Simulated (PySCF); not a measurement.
Gas-phase reaction: 2 SnHCl + HCl → SnH₂ + SnHCl₃

Energies from PySCF, thermal terms from the rigid-rotor harmonic-oscillator model, ideal gas at 1 bar. † marks an energy on the PBE0/def2-TZVP geometry and frequencies. MP2 and CCSD(T) freeze the core. All species are closed-shell singlets. B3LYP is the form with VWN-RPA correlation. Sn: scalar-relativistic def2 core potential, no spin-orbit coupling. SnHCl, SnH₂, SnHCl₃: computed as isolated molecules; such fragments, hydroxides, amides, oligomers or adducts are transient or little studied in the gas. MP2 isn't extrapolated to the basis-set limit. CCSD(T) isn't extrapolated to the basis-set limit.

| level | ΔH°(298 K), kJ |
|---|---|
| B3LYP/def2-TZVP† | -22 |
| CCSD(T)/def2-SVP† | -62 |
| MP2/def2-TZVPP† | ___ |
| PBE/def2-TZVP† | -32 |
| r2SCAN/def2-TZVP† | ___ |
| ωB97M-V/def2-TZVP† | ___ |

Q: What belongs in the gaps?

A: 
- MP2/def2-TZVPP†, ΔH°(298 K), kJ: -56
- r2SCAN/def2-TZVP†, ΔH°(298 K), kJ: -57
- ωB97M-V/def2-TZVP†, ΔH°(298 K), kJ: -59
